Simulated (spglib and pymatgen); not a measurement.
Er$_{3}$(Al$_{3}$Os)$_{4}$: hexagonal, a = 8.7536 Å, b = 8.7536 Å, c = 9.4819 Å, α = 90.00°, β = 90.00°, γ = 120.00°.

Question: Compute d for (3 -2 3) and (201) and their interplanar angle.

Answer: d(3 -2 3) = 2.123 Å, d(201) = 3.520 Å, angle between normals 39.7°; both lie in the zone [-2 3 4].

Question: Give the spacings of the planes (1 -1 2) and (-2 3 -1) and the angle between them.

Answer: d(1 -1 2) = 4.020 Å, d(-2 3 -1) = 2.743 Å, angle between normals 136.5°; both lie in the zone [-5 -3 1].

Question: Compute d for (-1 3 -2) and (311) and their interplanar angle.

Answer: d(-1 3 -2) = 2.452 Å, d(311) = 2.053 Å, angle between normals 76.2°; both lie in the zone [1 -1 -2].

Structure: Materials Project mp-1212920, relaxed with DFT. Analysis: spglib and pymatgen, 0.01 Å.
